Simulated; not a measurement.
# Direct or indirect: TiSnO2 sheet (Cm)

```xyz
4
Lattice="3.8372 -0.0592 0.0000 -0.0605 3.8372 0.0000 0.0000 0.0000 28.6700" Properties=species:S:1:pos:R:3 pbc="T T T"
Sn    0.4354   -0.4352    7.7744
Ti    1.8098    1.9675    9.7243
O     1.6935    0.1138    9.5783
O     3.6635    2.0844    9.5783
```

Method: PBE, independent particles, without spin-orbit coupling, line width 0.05 eV (Gaussian). The band structure gives a fundamental gap of 0.49 eV. The spectrum of vertical transitions near the edge:

| E (eV) | absorbance (%), E ∥ xy |
| --- | --- |
| 0.00 | 0.00 |
| 0.12 | 0.00 |
| 0.24 | 0.00 |
| 0.36 | 0.00 |
| 0.48 | 0.34 |
| 0.60 | 1.14 |
| 0.72 | 1.48 |
| 0.84 | 1.86 |
| 0.96 | 1.44 |
| 1.08 | 1.41 |
| 1.20 | 1.36 |
| 1.32 | 1.42 |
| 1.44 | 1.77 |
| 1.56 | 4.88 |
| 1.68 | 12.53 |

Problem. Is the gap direct or indirect, and about where do vertical transitions set in?

Solution. Direct: the band path has its least direct gap at the fundamental one, 0.49 eV, and the curves rise from there. Lines are broadened by 0.05 eV, which spreads the edge.

Note: cells built here by substitution need not match a known phase.

Run times and hardware (PBE, TiSnO2, 4 atoms, k-mesh 7×7×1, cutoff 420 eV), all on 4 threads of Intel Xeon Platinum 8375C at 2.90GHz (Ice Lake), shared host:

| run | dense mesh | wall time |
| --- | --- | --- |
| cell relaxation | – | 94 s |
| SCF and bands | – | 8.9 s |
| SCF and optical response | 12×12×1 | 78 s |

[Logs are printed without paths, hosts, clocks, repeated set-up lines and the standing remarks that a program may print on its own settings, such as how far it seeks lower states.]
